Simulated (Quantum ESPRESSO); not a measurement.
Field gradients of TiPbSO2 from PBE PAW (JTH datasets; density from pw.x of a modified build of Quantum ESPRESSO, gradients reconstructed from it by a script). The input of pw.x:

```
&CONTROL
  calculation = 'scf'
  prefix = 'x'
  pseudo_dir = './pseudo'
  outdir = './out'
  tprnfor = .true.
/
&SYSTEM
  ibrav = 0
  nat = 5
  ntyp = 4
  ecutwfc = 45
  ecutrho = 180
  occupations = 'fixed'
  nbnd = 26
/
&ELECTRONS
  conv_thr = 1e-11
/
ATOMIC_SPECIES
Ti 47.867 Ti.GGA_PBE-JTH.UPF
Pb 207.200 Pb.GGA_PBE-JTH.UPF
S 32.060 S.GGA_PBE-JTH.UPF
O 15.999 O.GGA_PBE-JTH.UPF
CELL_PARAMETERS angstrom
    3.972448007000     0.000000000000     0.000000000000
    0.000000000000     4.908320549000     0.000000000000
    0.000000000000     0.000000000000     3.972448007000
ATOMIC_POSITIONS crystal
Ti     0.500000000000     0.500000000000     0.500000000000
Pb     0.000000000000     0.000000000000     0.000000000000
S      0.500000000000     0.000000000000     0.500000000000
O      0.000000000000     0.500000000000     0.500000000000
O      0.500000000000     0.500000000000     0.000000000000
K_POINTS automatic
6 6 6 0 0 0
```
The cell was made here from a computed Materials Project entry: one of 3 O replaced by S, cell and atoms relaxed (PBE without dispersion, pw.x of Quantum ESPRESSO, symmetry kept). The parent is TiPbO3 in Pm-3m. The swapped cell is a model, not a known phase. Stability against distortions was not tested. The run has no spin polarisation.

Vzz is the sum of three terms, each taken along its main axis: the smooth valence density, the ions (nucleus and frozen core) with the augmentation charges of all other spheres, and the all-electron minus smooth density in the atom's own sphere. The split hangs on the datasets.  Cores are frozen. Against all-electron runs on small test molecules, this scheme's |Vzz| missed by −3 % on S, −2 to +6 % on O. Ti, Pb had no test against all-electron runs. Spin–orbit coupling is left out, a limit on Pb.

```json
[
 {"site": "Ti (atom 1)", "smooth valence density": "0.208", "ions and other spheres": "-0.174", "own sphere": "?", "Vzz (a.u.)": "?"},
 {"site": "Pb (atom 2)", "smooth valence density": "0.032", "ions and other spheres": "-0.022", "own sphere": "?", "Vzz (a.u.)": "?"},
 {"site": "S (atom 3)", "smooth valence density": "-0.230", "ions and other spheres": "0.207", "own sphere": "?", "Vzz (a.u.)": "?"},
 {"site": "O (atoms 4, 5)", "smooth valence density": "0.143", "ions and other spheres": "-0.237", "own sphere": "?", "Vzz (a.u.)": "?"}
]
```

Problem. Complete the blanks.

Solution. 
- Ti (atom 1), own sphere: 0.979
- Ti (atom 1), Vzz (a.u.): 1.013
- Pb (atom 2), own sphere: 4.578
- Pb (atom 2), Vzz (a.u.): 4.588
- S (atom 3), own sphere: 0.061
- S (atom 3), Vzz (a.u.): 0.037
- O (atoms 4, 5), own sphere: -0.292
- O (atoms 4, 5), Vzz (a.u.): -0.387
